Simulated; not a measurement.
**Worked example: self-consistent single point of PbCl2 (P4_2/mnm, 6 atoms in the cell) in the unnamed code**

Level of theory: r2SCAN, default PAW files made with PBE (plane waves; the unnamed code).

This input was run:

Input for the unnamed code:
```yaml
# PbCl2
crystal:
  lattice:
    - [6.696081, 0.000000, 0.000000]
    - [0.000000, 6.696081, 0.000000]
    - [0.000000, 0.000000, 4.312310]
  atoms:
    - { symbol: Pb, position: [0.000000, 0.000000, 0.000000] }
    - { symbol: Pb, position: [0.500000, 0.500000, 0.500000] }
    - { symbol: Cl, position: [0.304960, 0.304960, 0.000000] }
    - { symbol: Cl, position: [0.804960, 0.195040, 0.500000] }
    - { symbol: Cl, position: [0.195040, 0.804960, 0.500000] }
    - { symbol: Cl, position: [0.695040, 0.695040, 0.000000] }
basis:
  ecutwfc: 500.0 eV
kpoints:
  mp_grid: { grid: [4, 4, 5] }
hamiltonian:
  xc: r2scan
  pseudopotentials: { kind: paw }
scf:
  occupations: { method: methfessel_paxton, width: 0.1 eV }
output:
  forces: true
  eigenvalues: true
  stress: true
```

The program printed (abridged):

```
WARN dft: RAYON_NUM_THREADS=1 ignored (pool sized by the plan → 1); use --threads N
Pseudopotentials: kind: paw
Pseudopotential: Pb, paw, valence charge 14
Pseudopotential: Cl, paw, valence charge 7
Crystal: 6 atoms, lattice volume = 193.353 Å³
Basis set: ecut = 500 eV, 4919 PW (Γ), exchange–correlation on 200×200×128 points (64 copies of the dense FFT grid, shifted against one another)
Bands: 34, of which v1, the nominal top of the filled ones, is band 28 counted from 1 (27 counted from 0)
Symmetry: 16 space group operations
Space group: P42/mnm (ITA 136), of the structure as read, at distance tolerance 5.8e-5 Å
k-points: 18 of 80
PAW frozen core: Pb, regenerated for the run's functional
PAW frozen core: Cl, regenerated for the run's functional
Initial density: superposition of atomic densities (neutral atoms: chi_scale 0, normalization atom), corrected by the library's trained network
Initial wavefunctions: pseudopotential atomic-orbital guess
Eigensolver: davidson
Functional: x = r2scan, c = r2scan; τ floored in thin density (d = 2e-4 eV/Å³)
SCF iter   1: F=—  HF=-28183.819041 eV  |F-HF|=—  |Δ(HF+E_count)|=         —  Δρ=5.16e-3  dr2=3.06e-2  dr2_τ=1.04e-2  ethr=1.77e-3  ⟨swp⟩=6.7  Hψ=2804  notcnv=0
all-band conjugate gradients solve this SCF's bands
preconditioner: auto → Resta (q_TF=auto, 2.219 Å⁻¹)
SCF iter   2: F=—  HF=-28183.842340 eV  |F-HF|=—  |Δ(HF+E_count)|=   2.33e-2  S|Δr|=    0.00e0  Δρ=2.37e-3  dr2=7.44e-3  dr2_τ=2.62e-4  ethr=5.47e-5  ⟨swp⟩=2.0  Hψ=1334  notcnv=0  defer=28
SCF iter   3: F=—  HF=-28183.842047 eV  |F-HF|=—  |Δ(HF+E_count)|=   2.93e-4  S|Δr|=    0.00e0  Δρ=6.30e-4  dr2=6.34e-4  dr2_τ=7.22e-5  ethr=1.33e-5  ⟨swp⟩=2.6  Hψ=1024  notcnv=0  defer=28
SCF iter   4: F=—  HF=-28183.842187 eV  |F-HF|=—  |Δ(HF+E_count)|=   1.40e-4  S|Δr|=    0.00e0  Δρ=1.12e-4  dr2=3.49e-5  dr2_τ=5.74e-6  ethr=1.13e-6  ⟨swp⟩=2.0  Hψ=836  notcnv=0  defer=28
SCF iter   5: F=—  HF=-28183.842039 eV  |F-HF|=—  |Δ(HF+E_count)|=   1.48e-4  S|Δr|=    0.00e0  Δρ=3.52e-5  dr2=2.24e-6  dr2_τ=7.77e-8  ethr=6.23e-8  ⟨swp⟩=2.9  Hψ=1086  notcnv=0  defer=28
SCF iter   6: F=-28183.842041 eV  HF=-28183.842041 eV  |F-HF|=5.07e-8  |Δ(HF+E_count)|=   2.35e-6  S|Δr|=    0.00e0  Δρ=5.71e-6  dr2=7.76e-8  dr2_τ=2.24e-9  ethr=1.79e-10  ⟨swp⟩=9.1  Hψ=3551  notcnv=0
SCF 1 converged in 6 iterations: F = -28183.842041 eV  dr2 = 7.76e-8
SCF converged after 6 iterations
Stability not checked (fill_not_monotonic)
Free energy (F): -28183.842041 eV
Harris-Foulkes:  -28183.842041 eV  (|F-HF|=5.07e-8)
Internal energy: -28183.842041 eV  (E = F + TS)
E sigma→0 (E₀):  -28183.842041 eV
Fermi energy:    4.440569 eV
Step filling:    the computed levels leave a gap of 3.4142 eV = 34.1 smearing widths
--- Per-component energies (eV) ---
  E_band       = -369.497076
  E_kinetic    = 1215.099316
  E_local      = -4030.485220  (includes V_loc(G=0)·N_el)
  E_nonlocal   = 815.274222
  E_hartree    = 1532.499874
  E_xc         = -835.109187
  E_vxc        = -831.112072  (∫ρ·V_xc dr)
  E_paw        = -23524.778224  (= ΣΔE_a)
  E_vpaw       = -652.843052  (= ΣTr[D̂ρ^β])
  E_aug_tail   = 0.000180  (compensation charges beyond the density's cutoff)
  E_vtau       = 49.566334  (kinetic-family band-sum trace: ∫τ·v_τ [+ j·A + Jᵃ·Aᵃ] dr)
  E_ewald      = -3357.728380
  E_core_change = 1.385378  (= ΣΔE_core)
  E_smearing   = 0.000000  (= −TS)
  E_closure    = 0.000000  (closes the sum)
  Σ components = -28183.842041   (vs F -28183.842041, Δ=0.00e0)
--- Forces (eV/Å), atoms counted from 1 ---
  atom   1  Pb     0.00000000    -0.00000000     0.00000000
  atom   2  Pb     0.00000000     0.00000000     0.00000000
  atom   3  Cl    -0.18657413    -0.18657413     0.00000000
  atom   4  Cl    -0.18657413     0.18657413     0.00000000
  atom   5  Cl     0.18657413    -0.18657413     0.00000000
  atom   6  Cl     0.18657413     0.18657413     0.00000000
  max |Σ_I F_I| component: 2.78e-17 eV/Å
--- Stress (GPa, compression-positive) ---
        1.427115       0.000000       0.000000
        0.000000       1.427115       0.000000
        0.000000       0.000000       2.807797
  P = ⅓ Tr σ = 1.8873 GPa (18.873 kbar)
  The stress holds the Pulay correction. Without it, at fixed plane waves, as pw.x and ABINIT print it: P = 1.8777 GPa
--- Band table (eV; the first three rows and the last of 18) ---
  k-point 0: bands = ["-13.8459", "-13.6363", "-13.6044", "-13.6044", "-13.5973", "-13.5935", "-13.5879", "-13.5822", "-13.5653", "-13.5653", "-12.3117", "-11.7890", "-11.7890", "-11.4210", "-5.0808", "-2.8589", "-0.5096", "-0.5096", "-0.3434", [...]
  k-point 1: bands = ["-13.8008", "-13.6797", "-13.6797", "-13.6196", "-13.5887", "-13.5876", "-13.5867", "-13.5821", "-13.5695", "-13.5695", "-12.2211", "-11.6625", "-11.6625", "-11.4808", "-5.0606", "-3.3684", "-0.5674", "-0.3803", "-0.3803", [...]
  k-point 2: bands = ["-13.7865", "-13.7865", "-13.7068", "-13.6372", "-13.5841", "-13.5824", "-13.5758", "-13.5758", "-13.5680", "-13.5644", "-11.9713", "-11.6759", "-11.4704", "-11.4704", "-4.8709", "-4.2749", "-0.6733", "-0.4519", "-0.4519", [...]
  k-point 17: bands = ["-13.7873", "-13.7873", "-13.6746", "-13.6746", "-13.5831", "-13.5831", "-13.5758", "-13.5758", "-13.5665", "-13.5665", "-11.8089", "-11.8089", "-11.4805", "-11.4805", "-4.6501", "-4.6501", "-0.6634", "-0.6634", "-0.2301", [...]
```

The run converged in 6 iterations.

The starting cell was generated: these elements placed on a structure prototype, without a prior relaxation; it need not be a known phase or ordering of this composition. Spin-orbit coupling is off. The unnamed code's pressure includes its estimate of the finite-basis (Pulay) stress.
